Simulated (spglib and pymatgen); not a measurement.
# Al$_{2}$Ru: a form to analyse

Here is the system:

```
CELL_PARAMETERS angstrom
      0.00000     3.98983     4.39152
      2.35248     0.00000     4.39152
      2.35248     3.98983     0.00000
ATOMIC_POSITIONS crystal
  Al 0.07906 0.42094 0.07906
  Al 0.42094 0.07906 0.42094
  Al 0.17094 0.82906 0.17094
  Al 0.82906 0.17094 0.82906
  Ru 0.75000 0.75000 0.75000
  Ru 0.50000 0.50000 0.50000
```

Question: Find the space group, the conventional cell and the occupied Wyckoff positions.

Answer: Orthorhombic, point group mmm, Pearson symbol oF24; the primitive cell holds 6 atoms. Sites, in one of the equivalent choices of origin:

Space group Fddd, origin choice 1 (No. 70); a = 4.705 Å, b = 7.980 Å, c = 8.783 Å, α = β = γ = 90.00°

| atom | site | symmetry | x | y | z |
|---|---|---|---|---|---|
| Al | 16f | .2. | 0.0000 | 0.1709 | 0.0000 |
| Ru | 8b | 222 | 0.5000 | 0.5000 | 0.5000 |

Structure: Materials Project mp-10910, relaxed with DFT. Analysis: spglib and pymatgen, 0.01 Å.
